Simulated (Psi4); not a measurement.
Psi4 input (wB97X-D/6-31G*):

```
memory 1500 MB

molecule {
1 1
B    -0.00000000   -0.00000000   -0.81583100
N     0.00000000    0.00000000    0.38359500
H     0.00000000    0.00000000    1.39399100
symmetry c1
no_reorient
no_com
}

set {
  basis 6-31G*
  reference rks
  scf_type pk
  dft_radial_points 99
  dft_spherical_points 590
  e_convergence 1e-8
  d_convergence 1e-7
  maxiter 150
}

e = energy('wb97x-d')
print_out(f'\nFINAL {e:.10f} DIPOLE {variable("CURRENT DIPOLE")[0]:.6f} {variable("CURRENT DIPOLE")[1]:.6f} {variable("CURRENT DIPOLE")[2]:.6f}\n')
```

Output:

```
   => Loading Basis Set <=

    Name: 6-31G*
    Role: ORBITAL
    Keyword: BASIS
    atoms 1 entry B          line    94 file 6-31gs.gbs
    atoms 2 entry N          line   128 file 6-31gs.gbs
    atoms 3 entry H          line    44 file 6-31gs.gbs

   => WB97X-D: Empirical Dispersion <=

    Chai and Head-Gordon Dispersion Correction
    Chai, J.-D.; Head-Gordon, M. (2010), J. Chem. Phys., 132: 6615-6620

        s6 =       1.000000

         ---------------------------------------------------------
                                   SCF
               by Justin Turney, Rob Parrish, Andy Simmonett
                          and Daniel G. A. Smith
                              RKS Reference
         ---------------------------------------------------------

  ==> Geometry <==

    Molecular point group: c1
    Full point group: C_inf_v

    Geometry (in Angstrom), charge = 1, multiplicity = 1:

       Center              X                  Y                   Z               Mass
    ------------   -----------------  -----------------  -----------------  -----------------
         B            0.000000000000     0.000000000000    -0.815831000000    11.009305360000
         N            0.000000000000     0.000000000000     0.383595000000    14.003074004430
         H            0.000000000000     0.000000000000     1.393991000000     1.007825032230

  Running in c1 symmetry.

  Rotational constants: A = ************  B =      1.48571  C =      1.48571 [cm^-1]
  Rotational constants: A = ************  B =  44540.61195  C =  44540.61195 [MHz]
  Nuclear repulsion =   20.305178960300076

  Charge       = 1
  Multiplicity = 1
  Electrons    = 12
  Nalpha       = 6
  Nbeta        = 6

  ==> Algorithm <==

  SCF Algorithm Type is PK.
  DIIS enabled.
  MOM disabled.
  Fractional occupation disabled.
  Guess Type is SAD.
  Energy threshold   = 1.00e-08
  Density threshold  = 1.00e-07
  Integral threshold = 1.00e-12

  ==> Primary Basis <==

  Basis Set: 6-31G*
    Blend: 6-31G*
    Number of shells: 14
    Number of basis functions: 32
    Number of Cartesian functions: 32
    Spherical Harmonics?: false
    Max angular momentum: 2

  ==> DFT Potential <==

   => LibXC <=

    Version 7.1.2
    S. Lehtola, C. Steigemann, M. J. T. Oliveira, and M. A. L. Marques,  SoftwareX 7, 1–5 (2018) (10.1016/j.softx.2017.11.002)

   => Composite Functional: WB97X-D <=

    wB97X-D Hyb-GGA Exchange-Correlation Functional

    J.-D. Chai and M. Head-Gordon,  Phys. Chem. Chem. Phys. 10, 6615–6620 (2008) (10.1039/B810189B)

    Deriv               =              1
    GGA                 =           TRUE
    Meta                =          FALSE

    Exchange Hybrid     =           TRUE
    MP2 Hybrid          =          FALSE

   => Exchange-Correlation Functionals <=

    1.0000   wB97X-D range-separated functional

   => Exact (HF) Exchange <=

    0.7780            HF,LR [omega = 0.2000]
    0.2220               HF

   => LibXC Density Thresholds  <==

    XC_HYB_GGA_XC_WB97X_D:  1.00E-14

   => Molecular Quadrature <=

    Radial Scheme          =       TREUTLER
    Pruning Scheme         =           NONE
    Nuclear Scheme         =       TREUTLER

    Blocking Scheme        =         OCTREE
    BS radius alpha        =              1
    Pruning alpha          =              1
    Radial Points          =             99
    Spherical Points       =            590
    Total Points           =         166145
    Total Blocks           =           1283
    Max Points             =            256
    Max Functions          =             32
    Weights Tolerance      =       1.00E-15

  ==> Integral Setup <==

  Using in-core PK algorithm.
   Calculation information:
      Number of atoms:                   3
      Number of AO shells:              14
      Number of primitives:             34
      Number of atomic orbitals:        32
      Number of basis functions:        32

      Integral cutoff                 1.00e-12
      Number of threads:                 1

  Performing in-core PK
  Using 418968 doubles for integral storage.
  We computed 5565 shell quartets total.
  Whereas there are 5565 unique shell quartets.

  Computing range-separated integrals for PK
  We computed 5565 wK shell quartets total.
  Whereas there are 5565 wK unique shell quartets.

  ==> DiskJK: Disk-Based J/K Matrices <==

    J tasked:                  Yes
    K tasked:                  Yes
    wK tasked:                 Yes
    Omega:               2.000E-01
    Schwarz Cutoff:          1E-12


  Cached 100.0% of DFT collocation blocks in 0.148 [GiB].

  Minimum eigenvalue in the overlap matrix is 9.7736741132E-03.
  Reciprocal condition number of the overlap matrix is 1.7033114006E-03.
    Using symmetric orthogonalization.

  ==> Pre-Iterations <==

  SCF Guess: Superposition of Atomic Densities via on-the-fly atomic UHF (no occupation information).

   -------------------------
    Irrep   Nso     Nmo
   -------------------------
     A         32      32
   -------------------------
    Total      32      32
   -------------------------

  ==> Iterations <==

                        Total Energy        Delta E     RMS |[F,P]|

   @RKS iter SAD:   -79.42391533722726   -7.94239e+01   0.00000e+00
   @RKS iter   1:   -79.42486492426249   -9.49587e-04   2.14445e-02 ADIIS/DIIS
   @RKS iter   2:   -79.14649865424566    2.78366e-01   3.22373e-02 ADIIS/DIIS
   @RKS iter   3:   -79.65167261258624   -5.05174e-01   1.56660e-03 ADIIS/DIIS
   @RKS iter   4:   -79.65291348921549   -1.24088e-03   6.21202e-04 ADIIS/DIIS
   @RKS iter   5:   -79.65307320673227   -1.59718e-04   1.46189e-04 ADIIS/DIIS
   @RKS iter   6:   -79.65308278747459   -9.58074e-06   2.00332e-05 DIIS
   @RKS iter   7:   -79.65308304212051   -2.54646e-07   2.13571e-06 DIIS
   @RKS iter   8:   -79.65308305133024   -9.20973e-09   5.34502e-07 DIIS
   @RKS iter   9:   -79.65308305206142   -7.31177e-10   3.85561e-08 DIIS
  Energy and wave function converged.

  ==> Post-Iterations <==

   Electrons on quadrature grid:
      Ntotal   =   12.0000000139 ; deviation = 1.389e-08

    Orbital Energies [Eh]
    ---------------------

    Doubly Occupied:

       1A    -14.766251     2A     -7.337356     3A     -1.238937
       4A     -0.938638     5A     -0.701452     6A     -0.701452

    Virtual:

       7A     -0.428807     8A     -0.180279     9A     -0.180279
      10A     -0.021651    11A      0.049741    12A      0.217017
      13A      0.217017    14A      0.246328    15A      0.424745
      16A      0.589500    17A      0.589500    18A      0.722472
      19A      0.965281    20A      0.965281    21A      0.986760
      22A      1.078512    23A      1.078512    24A      1.271084
      25A      1.624215    26A      1.624216    27A      1.856604
      28A      2.099602    29A      2.099602    30A      2.781062
      31A      3.186321    32A      3.752831

    Final Occupation by Irrep:
              A
    DOCC [     6 ]
    NA   [     6 ]
    NB   [     6 ]

  @RKS Final Energy:   -79.65308305206142

   => Energetics <=

    Nuclear Repulsion Energy =             20.3051789603000756
    One-Electron Energy =                -143.3471626878703375
    Two-Electron Energy =                  50.9963821525853547
    DFT Exchange-Correlation Energy =      -7.6073951738858030
    Empirical Dispersion Energy =          -0.0000863031907130
    VV10 Nonlocal Energy =                  0.0000000000000000
    Total Energy =                        -79.6530830520614188

Computation Completed

Properties will be evaluated at   0.000000,   0.000000,   0.000000 [a0]

Properties computed using the SCF density matrix

 Multipole Moments:

 ------------------------------------------------------------------------------------
     Multipole            Electronic (a.u.)      Nuclear  (a.u.)        Total (a.u.)
 ------------------------------------------------------------------------------------

 L = 1.  Multiply by 2.5417464519 to convert [e a0] to [Debye]
 Dipole X            :          0.0000000            0.0000000            0.0000000
 Dipole Y            :          0.0000000            0.0000000            0.0000000
 Dipole Z            :         -1.3577588            0.0000019           -1.3577569
 Magnitude           :                                                    1.3577569

 ------------------------------------------------------------------------------------

FINAL -79.6530830521 DIPOLE 0.000000 0.000000 -1.357757

*** Psi4 exiting successfully. Buy a developer a beer!
```

The dipole moment of an ion depends on the origin.

The geometry given is a B3LYP-D3(BJ)/def2-TZVP minimum.
